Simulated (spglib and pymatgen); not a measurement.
```
CELL_PARAMETERS angstrom
     -2.15059     2.15059     5.31710
      2.15059    -2.15059     5.31710
      2.15059     2.15059    -5.31710
ATOMIC_POSITIONS crystal
  La 0.00000 0.00000 0.00000
  Ga 0.61847 0.61847 0.00000
  Ga 0.38153 0.38153 0.00000
  Ga 0.75000 0.25000 0.50000
  Pd 0.25000 0.75000 0.50000
```

Q: Write the same structure as an XYZ file.

A: 
```xyz
5
Lattice="-2.1506 2.1506 5.3171 2.1506 -2.1506 5.3171 2.1506 2.1506 -5.3171" Properties=species:S:1:pos:R:3 pbc="T T T"
La     0.0000     0.0000     0.0000
Ga     0.0000     0.0000     6.5769
Ga     0.0000     0.0000     4.0573
Ga     0.0000     2.1506     2.6586
Pd     2.1506     0.0000     2.6586
```

Coordinates from mp-1222842 of the Materials Project (computed, not measured). Worked out with spglib and pymatgen to 0.01 Å.
